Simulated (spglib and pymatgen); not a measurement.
Al₂Ge(O₂F)₂: one structure

Here is the system:

```cif
data_Al8F8Ge4O16
_chemical_formula_sum 'Al8 Ge4 O16 F8'
_space_group_name_H-M_alt 'P 1'
_space_group_IT_number 1
_cell_length_a 9.08740
_cell_length_b 8.63171
_cell_length_c 4.81793
_cell_angle_alpha 90.000
_cell_angle_beta 90.000
_cell_angle_gamma 90.000
loop_
_space_group_symop_operation_xyz
  'x, y, z'
loop_
_atom_site_label
_atom_site_type_symbol
_atom_site_fract_x
_atom_site_fract_y
_atom_site_fract_z
_atom_site_occupancy
Al1 Al 0.13103 0.08219 0.59364 1
Al2 Al 0.86897 0.91781 0.40636 1
Al3 Al 0.36897 0.91781 0.09364 1
Al4 Al 0.63103 0.08219 0.90636 1
Al5 Al 0.63103 0.41781 0.90636 1
Al6 Al 0.36897 0.58219 0.09364 1
Al7 Al 0.86897 0.58219 0.40636 1
Al8 Al 0.13103 0.41781 0.59364 1
Ge1 Ge 0.44001 0.25000 0.39933 1
Ge2 Ge 0.55999 0.75000 0.60067 1
Ge3 Ge 0.05999 0.75000 0.89933 1
Ge4 Ge 0.94001 0.25000 0.10067 1
O1 O 0.49088 0.08406 0.20411 1
O2 O 0.50912 0.91594 0.79589 1
O3 O 0.00912 0.91594 0.70411 1
O4 O 0.99088 0.08406 0.29589 1
O5 O 0.99088 0.41594 0.29589 1
O6 O 0.00912 0.58406 0.70411 1
O7 O 0.50912 0.58406 0.79589 1
O8 O 0.49088 0.41594 0.20411 1
O9 O 0.24623 0.25000 0.45872 1
O10 O 0.75377 0.75000 0.54128 1
O11 O 0.25377 0.75000 0.95872 1
O12 O 0.74623 0.25000 0.04128 1
O13 O 0.03544 0.25000 0.78034 1
O14 O 0.96456 0.75000 0.21966 1
O15 O 0.46456 0.75000 0.28034 1
O16 O 0.53544 0.25000 0.71966 1
F1 F 0.74918 0.94746 0.10432 1
F2 F 0.25082 0.05254 0.89568 1
F3 F 0.75082 0.05254 0.60432 1
F4 F 0.24918 0.94746 0.39568 1
F5 F 0.24918 0.55254 0.39568 1
F6 F 0.75082 0.44746 0.60432 1
F7 F 0.25082 0.44746 0.89568 1
F8 F 0.74918 0.55254 0.10432 1
```

Q: Reduce this cell to its standard setting and name the space group.

A: Orthorhombic, point group mmm, Pearson symbol oP36; the primitive cell holds 36 atoms. Sites, in one of the equivalent choices of origin:

Space group Pnma (No. 62); a = 9.087 Å, b = 8.632 Å, c = 4.818 Å, α = β = γ = 90.00°

| atom | site | symmetry | x | y | z |
|---|---|---|---|---|---|
| Al | 8d | 1 | 0.1310 | 0.0822 | 0.5936 |
| Ge | 4c | .m. | 0.4400 | 0.2500 | 0.3993 |
| O | 8d | 1 | 0.4909 | 0.0841 | 0.2041 |
| O | 4c | .m. | 0.2462 | 0.2500 | 0.4587 |
| O | 4c | .m. | 0.0354 | 0.2500 | 0.7803 |
| F | 8d | 1 | 0.2492 | 0.5525 | 0.3957 |

Structure: Materials Project mp-561437, relaxed with DFT. Worked out with spglib and pymatgen to 0.01 Å.
